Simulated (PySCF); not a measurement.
Gas-phase reaction: WO₃ + 3 Cl₂ ⇌ WOCl₄ + 2 ClO

Energies from PySCF, thermal terms from the rigid-rotor harmonic-oscillator model, ideal gas at 1 bar. † marks an energy on the PBE0/def2-TZVP geometry and frequencies; other levels use their own. Open shells (unrestricted): ClO (multiplicity 2); the rest are closed-shell singlets. Spin-orbit splitting is ignored; it lowers the true energy and changes the entropy of ClO. W: scalar-relativistic def2 core potential, no spin-orbit coupling.

LDA/def2-TZVP† gives ΔH°(298 K) = -122 kJ.

**Question.** What do PBE0/def2-SVP†, ωB97X-V/def2-TZVP†, PBE0/def2-TZVP give?

**Answer.** PBE0/def2-SVP†: -138 kJ; ωB97X-V/def2-TZVP†: -126 kJ; PBE0/def2-TZVP: -128 kJ. For scale, ΔH°(298 K) is -122 kJ at this level, -116 kJ at ωB97M-V/def2-TZVP†, and runs from -164 to -72 kJ over the 13 levels computed.
